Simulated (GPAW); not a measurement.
# N K ELNES/XANES of wurtzite (GaN)₁₋ₓ(InN)ₓ at x = 0.5 from DFT, part 2 of 3

What does the N K edge look like in wurtzite (GaN)₁₋ₓ(InN)ₓ at x = 0.5?

GPAW 26.7.0; X-ray absorption from dipole matrix elements to empty bands, plane-wave PAW PBE.

So far. Step 3 (Ground state of the crystal): The mesh shows a gap of 0.44 eV. The excited electron is kept all the same, so that all members of the series, with or without a gap, are treated alike.

## 5. Spectrum with XCH, N atom 2

The holes are 5.4 Å apart. In GPAW the data set carries the hole's charge, so charge=0 means a charged cell and charge=-1 a neutral one. The excited electron is kept in the cell, where it fills the lowest empty states and screens the hole. After the field has converged, empty bands are computed with the density fixed and the dipole matrix elements are summed.

The absorber has 2 Ga at 2.01 Å, 1 In at 2.16 Å and 1 In at 2.17 Å (distorted tetrahedral).

File xas.py:

```python
import numpy as np
from ase import Atoms
from ase.parallel import parprint, paropen
from gpaw import GPAW, PW, FermiDirac, Mixer, MixerDif, setup_paths
from gpaw.test import gen
setup_paths.insert(0, '.')
gen('N', name='fch1s', xcname='PBE', corehole=(1, 0, 1), write_xml=True)
from gpaw.mpi import world
world.barrier()

atoms = Atoms('InNInNGaNInNGaNGaNGaNInN',
    cell=[[6.734, 0, 0],
     [0, 5.831815, 0],
     [0, 0, 5.444]],
    scaled_positions=[[0.0002067, 0.0000013, 0.0032299],
     [0.0000491, 0.3602387, 0.104931],
     [0.0004229, 0.341805, 0.5017335],
     [0.0006892, 0.9953325, 0.6115496],
     [0.2604299, 0.4974265, 0.9998865],
     [0.2674756, 0.8233766, 0.1057895],
     [0.2613279, 0.8290247, 0.5004851],
     [0.2675916, 0.4886995, 0.6379398],
     [0.5002335, 0.0057828, 0.9995254],
     [0.5000611, 0.3281389, 0.1330869],
     [0.5005598, 0.3319182, 0.5018206],
     [0.5005384, 0.0244588, 0.6396431],
     [0.7395844, 0.4974459, 0.9999243],
     [0.7329874, 0.8234034, 0.1058579],
     [0.7400158, 0.8292635, 0.5004653],
     [0.7334115, 0.4889873, 0.6379079]],
    pbc=True)
atoms.calc = calc = GPAW(legacy_gpaw=True, mode=PW(500, force_complex_dtype=True), xc='PBE', setups={1: 'fch1s'},
    kpts={'size': (3, 3, 3), 'gamma': True}, occupations=FermiDirac(0.04),
    charge=-1, mixer=Mixer(0.1, 5, 50), maxiter=150,
    convergence={'density': 0.0001, 'eigenstates': 1e-6}, txt='scf.txt')
energy = atoms.get_potential_energy() + calc.get_reference_energy()
ef = calc.get_fermi_level()
out = dict(energy=energy, fermi=ef, forces=atoms.get_forces().tolist())
parprint(f'all-electron energy {energy:.4f} eV, Fermi level {ef:.4f} eV')
ev = np.array([[calc.get_eigenvalues(k, s) for k in range(len(calc.get_ibz_k_points()))] for s in range(calc.get_number_of_spins())])
out['homo'], out['lumo'], out['counts'] = ev[ev < ef].max(), ev[ev > ef].min(), sorted(set((ev < ef).sum((0, 2)).tolist()))
out['filled'] = (ev[:, 0] < ef).sum(1).tolist()

from ase.units import Ha
from gpaw.xas import dipole_matrix_elements
nb = int(calc.get_number_of_electrons() / 2) + 111
top, nb = nb, nb + 8 + nb // 12
nscf = calc.fixed_density(kpts={'size': (4, 4, 4), 'gamma': True}, nbands=nb,
    convergence={'bands': top, 'eigenstates': 5e-3}, maxiter=60, txt='nscf.txt')
cell = atoms.cell.array
ops = [cell.T @ U.T @ np.linalg.inv(cell.T) for U in nscf.wfs.kd.symmetry.op_scc]
filled = [52]  # bands filled in the ground state, by spin
E = np.arange(-6, 30, 0.1)
fwhm = np.interp(E, [4, 25], [0.9, 3.5])
Y, X, zero, highest = 0, 0, 1e9, 1e9
for spin in range(nscf.get_number_of_spins()):
    wfs = nscf.wfs
    mine = wfs.bd.get_slice()  # this rank's bands
    A = dipole_matrix_elements(wfs.setups[1])
    eps = np.zeros((wfs.kd.nibzkpts, nb))
    d = np.zeros((3, A.shape[1], wfs.kd.nibzkpts, nb), complex)
    for kpt in wfs.kpt_u:
        if kpt.s == spin and 1 in kpt.P_ani:
            eps[kpt.k, mine] = kpt.eps_n * Ha
            d[:, :, kpt.k, mine] = (kpt.weight * wfs.nspins / 2) ** 0.5 * np.inner(A, kpt.P_ani[1])
    world.sum(eps)
    world.sum(d)
    T = np.einsum('amkn,bmkn->abkn', d, d.conj()).real
    T = sum(np.einsum('ai,ijkn,bj->abkn', R, T, R) for R in ops) / len(ops)
    empty = np.ones_like(eps, bool) & (np.arange(nb) >= filled[spin])
    zero, highest = min(zero, eps[empty].min()), min(highest, eps[:, top - 1].min())
    lines = [(eps, T, empty)] if spin == 0 else lines + [(eps, T, empty)]
for eps, T, empty in lines:
    f = np.einsum('aakn->akn', T).reshape(3, -1)
    x = eps.ravel() - zero
    w = np.interp(x, E, fwhm) / 2.35482
    g = np.exp(-0.5 * ((E[:, None] - x) / w) ** 2) / (w * (2 * np.pi) ** 0.5)
    Y = Y + (f * empty.ravel()) @ g.T
    X = X + (f * ~empty.ravel()) @ g.T
out.update(E=E.round(2).tolist(), xas=Y.tolist(), xes=X.tolist(), zero=zero, valid=highest - zero, nk=len(eps), nb=nb)
for i in range(0, len(E), 10):
    parprint(f'{E[i]:7.2f}', *(f'{v:10.3e}' for v in Y[:, i]))
import json
with paropen('out.json', 'w') as f:
    json.dump(out, f)
```

Started as:

```bash
$ OMP_NUM_THREADS=1 mpirun -n 4 gpaw python xas.py
```

Numbers of over 12 decimals in the logs are rounded to 6 here.

What it wrote:

```text
Input parameters:
  charge: -1
  convergence: {density: 0.0001,
                eigenstates: 1e-06}
  kpts: {gamma: True,
         size: (3, 3, 3)}
  maxiter: 150
  mixer: {backend: pulay,
          beta: 0.1,
          method: separate,
          nmaxold: 5,
          weight: 50}
  mode: {ecut: 500.0,
         force_complex_dtype: True,
         name: pw}
  occupations: {fixmagmom: False,
                name: fermi-dirac,
                width: 0.04}
  setups: {1: fch1s}
  xc: PBE

Initialize ...

[... PAW data sets ...]

Reference energy: -862873.878172  # eV

Spin-paired calculation

[... convergence settings ...]
Symmetries present (total): 1
  [... symmetry matrices ...]

27 k-points: 3 x 3 x 3 Monkhorst-Pack grid
14 k-points in the irreducible part of the Brillouin zone
       k-points in crystal coordinates                weights
   0:     0.00000000    0.00000000    0.00000000          1/27
   1:     0.00000000    0.00000000    0.33333333          2/27
   2:     0.00000000    0.33333333   -0.33333333          2/27
   3:     0.00000000    0.33333333    0.00000000          2/27
   4:     0.00000000    0.33333333    0.33333333          2/27
   5:     0.33333333   -0.33333333   -0.33333333          2/27
   6:     0.33333333   -0.33333333    0.00000000          2/27
   7:     0.33333333   -0.33333333    0.33333333          2/27
   8:     0.33333333    0.00000000   -0.33333333          2/27
   9:     0.33333333    0.00000000    0.00000000          2/27
          ...
  13:     0.33333333    0.33333333    0.33333333          2/27

Wave functions: Plane wave expansion
  Cutoff energy: 500.000 eV
  Number of coefficients (min, max): 5407, 5454
  Pulay-stress correction: 0.000000 eV/Ang^3 (de/decut=0.000000)
  Using FFTW library
  Wavefunction extrapolation:
    Improved wavefunction reuse through dual PAW basis

Occupation numbers: Fermi-Dirac:
  width: 0.0400  # eV

Eigensolver
   Davidson(niter=2)

Densities:
  Coarse grid: 35*32*30 grid
  Fine grid: 70*64*60 grid
  Total Charge: 0.000000

Density mixing:
  Method: separate
  Backend: pulay
  Linear mixing parameter: 0.1
  old densities: 5
  Width of damping distribution: 1.1
  Damping of long wavelength oscillations: 50

[... Hamiltonian set-up ...]
Number of atoms: 16
Number of atomic orbitals: 84
Number of bands in calculation: 67
Number of valence electrons: 105
Bands to converge: occupied

... initialized

Initializing position-dependent things.

Density initialized from atomic densities
Creating initial wave functions:
  67 bands from LCAO basis set

Positions:
   0 In     0.001392    0.000008    0.017584    ( 0.0000,  0.0000,  0.0000)
   1 N      0.000331    2.100845    0.571244    ( 0.0000,  0.0000,  0.0000)
   2 In     0.002848    1.993344    2.731437    ( 0.0000,  0.0000,  0.0000)
   3 N      0.004641    5.804595    3.329276    ( 0.0000,  0.0000,  0.0000)
   4 Ga     1.753735    2.900899    5.443382    ( 0.0000,  0.0000,  0.0000)
   5 N      1.801181    4.801780    0.575918    ( 0.0000,  0.0000,  0.0000)
   6 In     1.759782    4.834719    2.724641    ( 0.0000,  0.0000,  0.0000)
[...]
13 N      4.935937    4.801936    0.576290    ( 0.0000,  0.0000,  0.0000)
  14 In     4.983266    4.836111    2.724533    ( 0.0000,  0.0000,  0.0000)
  15 N      4.938793    2.851683    3.472771    ( 0.0000,  0.0000,  0.0000)

Unit cell:
           periodic     x           y           z      points  spacing
  1. axis:    yes    6.734000    0.000000    0.000000    35     0.1924
  2. axis:    yes    0.000000    5.831815    0.000000    32     0.1822
  3. axis:    yes    0.000000    0.000000    5.444000    30     0.1815

  Lengths:   6.734000   5.831815   5.444000
  Angles:   90.000000  90.000000  90.000000

Effective grid spacing dv^(1/3) = 0.1853

iter:   1  -122.554237
iter:   2  -112.788834   -1.02  -0.79
iter:   3  -102.337605   -0.41  -0.89
iter:   4  -102.258653   -1.93  -1.28
iter:   5  -102.521634   -1.75  -1.32
iter:   6  -102.161599   -1.38  -1.71
iter:   7  -101.945645   -2.14  -1.85
iter:   8  -101.930830   -3.23  -2.37
iter:   9  -101.927328c  -4.09  -2.48
iter:  10  -101.926659c  -3.89  -2.71
iter:  11  -101.926190c  -4.67  -3.01
iter:  12  -101.926101c  -5.51  -3.13
iter:  13  -101.925970c  -5.23  -3.23
iter:  14  -101.925968c  -6.42c -3.89
iter:  15  -101.925967c  -7.06c -3.99
iter:  16  -101.925965c  -7.25c -4.17c

Converged after 16 iterations.

Dipole moment: (-0.552316, -0.666527, -8.010190) |e|*Ang

Energy contributions relative to reference atoms: (reference = -862873.878172)

Kinetic:       +228.422323
Potential:     -201.437811
External:        +0.000000
XC:            -128.823413
Entropy (-ST):   -0.016176
Local:           -0.078976
SIC:             +0.000000
--------------------------
Free energy:   -101.934053
Extrapolated:  -101.925965

Showing only first 2 kpts
 Kpt  Band  Eigenvalues  Occupancy
  0    50      6.57727    2.00000
  0    51      6.71399    2.00000
  0    52      6.82912    2.00000
  0    53      9.69619    0.00000

  1    50      6.44046    2.00000
  1    51      6.54511    2.00000
  1    52      8.54178    2.00000
[...]
Fermi level: 9.11021

No gap
No difference between direct/indirect transitions

Forces in eV/Ang:
  0 In    0.00517   -0.84309   -0.21804
  1 N    -0.00140    0.52230   -0.28816
  2 In    0.00520   -0.13584    0.63125
  3 N    -0.00617    0.27600    0.03277
  4 Ga    0.98758    0.43417   -0.21674
  5 N    -0.17312   -0.23452   -0.02574
  6 In    0.08325    0.11591   -0.04556
[...]
13 N     0.17196   -0.23575   -0.02871
 14 In   -0.09750    0.11507   -0.04142
 15 N     0.24753   -0.10675    0.19042
Scalar-relativistic atomic PBE calculation for N (Nitrogen, Z=7)
Core hole in 1s state (1s occupation: 1.0)
300 radial gridpoints.
|------------------------------------------------|
|------------------------------------------------|
[... the atom generator's iteration count ...]

Energy contributions:
-------------------------
Kinetic:      +38.893141
XC:            -4.740592
Potential:    -73.160590
-------------------------
Total:        -39.008042

state      eigenvalue         ekin         rmax
-----------------------------------------------
1s^1.0 :   -16.784323    23.680985        0.144
2s^2.0 :    -1.344151     3.188451        0.910
2p^3.0 :    -0.921356     2.945085        0.787
-----------------------------------------------
(units: Bohr and Hartree)

Generating PAW setup
Kinetic energy of the core from tauc = 23.696066
Cutoffs:
rc(s)=1.140
rc(p)=1.000
rc(d)=1.090
rc(vbar)=1.120
rc(comp)=1.090
rc(nct)=1.140

Kinetic energy of the core states: 23.680985
Charge: 1.0
Core electrons: 1.0
Valence electrons: 5.0
Pseudo-core charge: 0.003697
Shape function alpha=8.417
Pseudo-electron charge 4.916039
state    eigenvalue         norm
--------------------------------
2s(2) :    -1.344151     1.101188
*s    :    -0.344151
2p(3) :    -0.921356     0.903322
*p    :     0.078644
*d    :     0.000000
--------------------------------

Diagonalizing with gridspacing h=0.050

state   all-electron     PAW
-------------------------------
2s:      -1.344151    -1.345632
2p:      -0.921356    -0.925433
*d:                   -0.065555
*f:                   -0.013847
-------------------------------
all-electron energy -862975.8041 eV, Fermi level 9.1102 eV
[...]
27.00  6.571e-05  8.506e-05  9.795e-05
  28.00  5.283e-05  8.251e-05  9.066e-05
  29.00  4.437e-05  7.714e-05  8.490e-05
```

Elapsed: 2.5 min, on 4 MPI ranks of Arm Neoverse V2, shared host; peak memory 0.58 GiB; 10 min of CPU time.

The N K spectrum, N atom 2, excited-electron core hole (neutral cell) (energy from the bottom of the conduction band, which holds the excited electron; intensity scaled to a mean of 1 over the first 20 eV):

```csv
E (eV),isotropic,ε ∥ x,ε ∥ y,ε ∥ z
-2.0,0.00,0.00,0.00,0.00
-1.5,0.00,0.00,0.00,0.00
-1.0,0.00,0.00,0.00,0.00
-0.5,0.00,0.00,0.00,0.00
0.0,0.00,0.00,0.00,0.00
0.5,0.01,0.03,0.01,0.00
1.0,0.07,0.09,0.08,0.04
1.5,0.18,0.18,0.20,0.15
2.0,0.38,0.35,0.45,0.34
2.5,0.82,0.71,1.02,0.74
3.0,1.45,1.25,1.59,1.51
3.5,1.94,1.83,1.97,2.02
4.0,2.12,1.97,2.25,2.14
4.5,2.24,2.08,2.39,2.23
5.0,2.66,2.68,3.03,2.28
5.5,3.01,3.74,3.12,2.17
6.0,2.85,4.25,2.19,2.10
6.5,2.26,3.45,1.37,1.95
7.0,1.59,2.07,1.03,1.66
7.5,1.19,1.14,0.91,1.52
8.0,1.12,0.77,0.89,1.70
8.5,1.10,0.65,0.93,1.72
9.0,0.98,0.67,0.95,1.32
9.5,0.88,0.79,0.98,0.88
10.0,0.89,0.97,1.06,0.66
10.5,0.94,1.12,1.13,0.55
11.0,0.94,1.20,1.14,0.48
11.5,0.88,1.13,1.07,0.45
12.0,0.77,0.92,0.93,0.47
12.5,0.64,0.65,0.74,0.52
13.0,0.52,0.44,0.57,0.56
13.5,0.44,0.31,0.45,0.56
14.0,0.39,0.25,0.37,0.54
14.5,0.36,0.24,0.32,0.52
15.0,0.36,0.26,0.31,0.51
15.5,0.39,0.32,0.33,0.52
16.0,0.44,0.39,0.37,0.54
16.5,0.49,0.47,0.42,0.58
17.0,0.55,0.55,0.47,0.62
17.5,0.61,0.64,0.52,0.66
18.0,0.67,0.74,0.57,0.70
18.5,0.73,0.85,0.62,0.72
19.0,0.78,0.96,0.67,0.71
19.5,0.82,1.07,0.72,0.68
20.0,0.86,1.17,0.78,0.64
20.5,0.92,1.28,0.85,0.62
21.0,0.98,1.37,0.94,0.62
21.5,1.03,1.42,1.03,0.65
22.0,1.08,1.43,1.09,0.72
22.5,1.09,1.38,1.11,0.79
23.0,1.08,1.28,1.09,0.87
23.5,1.04,1.17,1.03,0.93
24.0,0.99,1.05,0.96,0.97
24.5,0.94,0.95,0.88,0.98
25.0,0.88,0.85,0.81,0.98
25.5,0.83,0.78,0.77,0.95
26.0,0.79,0.70,0.75,0.92
26.5,0.76,0.64,0.74,0.89
27.0,0.72,0.57,0.74,0.85
27.5,0.69,0.51,0.73,0.82
28.0,0.65,0.46,0.72,0.79
```

Main maxima below 24 eV (height): 5.6 eV (3.02), 10.8 eV (0.94) and 22.5 eV (1.09). A K edge sees empty p states on the absorber.

The total-energy difference is 405.45 eV. One term is added: -7.82 eV, since the hole is spin-paired here and a spin-polarised one costs that much less in the free atom (computed apart). The photon energy is then 397.63 eV. The functional leaves an error of a few eV in such absolute values.

## 6. Reference energy of the cell

The absorbing element, whose data set is made anew, changes for the next run, so it gets a reference energy of its own.

File scf.py:

```python
import numpy as np
from ase import Atoms
from ase.parallel import parprint, paropen
from gpaw import GPAW, PW, FermiDirac, Mixer, MixerDif, setup_paths
from gpaw.test import gen
setup_paths.insert(0, '.')
gen('Ga', name='nch1s', xcname='PBE', corehole=(1, 0, 0), write_xml=True)
from gpaw.mpi import world
world.barrier()

atoms = Atoms('InNInNGaNInNGaNGaNGaNInN',
    cell=[[6.734, 0, 0],
     [0, 5.831815, 0],
     [0, 0, 5.444]],
    scaled_positions=[[0.0002067, 0.0000013, 0.0032299],
     [0.0000491, 0.3602387, 0.104931],
     [0.0004229, 0.341805, 0.5017335],
     [0.0006892, 0.9953325, 0.6115496],
     [0.2604299, 0.4974265, 0.9998865],
     [0.2674756, 0.8233766, 0.1057895],
     [0.2613279, 0.8290247, 0.5004851],
     [0.2675916, 0.4886995, 0.6379398],
     [0.5002335, 0.0057828, 0.9995254],
     [0.5000611, 0.3281389, 0.1330869],
     [0.5005598, 0.3319182, 0.5018206],
     [0.5005384, 0.0244588, 0.6396431],
     [0.7395844, 0.4974459, 0.9999243],
     [0.7329874, 0.8234034, 0.1058579],
     [0.7400158, 0.8292635, 0.5004653],
     [0.7334115, 0.4889873, 0.6379079]],
    pbc=True)
atoms.calc = calc = GPAW(legacy_gpaw=True, mode=PW(500, force_complex_dtype=True), xc='PBE', setups={4: 'nch1s'},
    kpts={'size': (3, 3, 3), 'gamma': True}, occupations=FermiDirac(0.02),
    charge=0, mixer=Mixer(0.1, 5, 50), maxiter=150,
    convergence={'density': 0.0001, 'eigenstates': 1e-6}, txt='scf.txt')
energy = atoms.get_potential_energy() + calc.get_reference_energy()
ef = calc.get_fermi_level()
out = dict(energy=energy, fermi=ef, forces=atoms.get_forces().tolist())
parprint(f'all-electron energy {energy:.4f} eV, Fermi level {ef:.4f} eV')
ev = np.array([[calc.get_eigenvalues(k, s) for k in range(len(calc.get_ibz_k_points()))] for s in range(calc.get_number_of_spins())])
out['homo'], out['lumo'], out['counts'] = ev[ev < ef].max(), ev[ev > ef].min(), sorted(set((ev < ef).sum((0, 2)).tolist()))
out['filled'] = (ev[:, 0] < ef).sum(1).tolist()
import json
with paropen('out.json', 'w') as f:
    json.dump(out, f)
```

Started as:

```bash
$ OMP_NUM_THREADS=1 mpirun -n 4 gpaw python scf.py
```

What it wrote:

```text
Input parameters:
  convergence: {density: 0.0001,
                eigenstates: 1e-06}
  kpts: {gamma: True,
         size: (3, 3, 3)}
  maxiter: 150
  mixer: {backend: pulay,
          beta: 0.1,
          method: separate,
          nmaxold: 5,
          weight: 50}
  mode: {ecut: 500.0,
         force_complex_dtype: True,
         name: pw}
  occupations: {fixmagmom: False,
                name: fermi-dirac,
[...]
4s(2) :    -0.328732     1.135119
*s    :     0.671268
4p(1) :    -0.094810     1.011555
*p    :     0.905190
*d    :     0.000000
--------------------------------

Diagonalizing with gridspacing h=0.050

state   all-electron     PAW
-------------------------------
4s:      -0.328732    -0.328886
4p:      -0.094810    -0.094897
*d:                    0.028969
*f:                    0.063419
-------------------------------
all-electron energy -863381.2544 eV, Fermi level 6.9139 eV
[key lines of the parts left out:]
Converged after 13 iterations.
Dipole moment: (-0.548297, -0.636064, -8.076133) |e|*Ang
Free energy:    -87.116835
Fermi level: 6.91391
```

The job ended after 38 s (4 MPI ranks; peak memory 0.3 GiB; 2.5 min of CPU time).

Reference energy: -863381.254 eV with the cores included.

(Continued in part 3 of 3.)

[Banner, clock and machine lines of the logs are left out without a mark of their own.]

[Logs are printed without paths, hosts, clocks, repeated set-up lines and the standing remarks that a program may print on its own settings, such as how far it seeks lower states.]

[Hosts, paths, dates, database ids (printed as entryN), source tags and the programs' standing remarks are cut or masked in the printed files.]

[Lists of maxima count a maximum above −3 eV only where it reaches 4 % of the highest in the window and stands out from its surroundings by 2 % of it (1.5 % where it reaches 55 %); shoulders and weaker maxima are passed over, and of the rest the first, up to two pre-edge ones and the few strongest are named.]
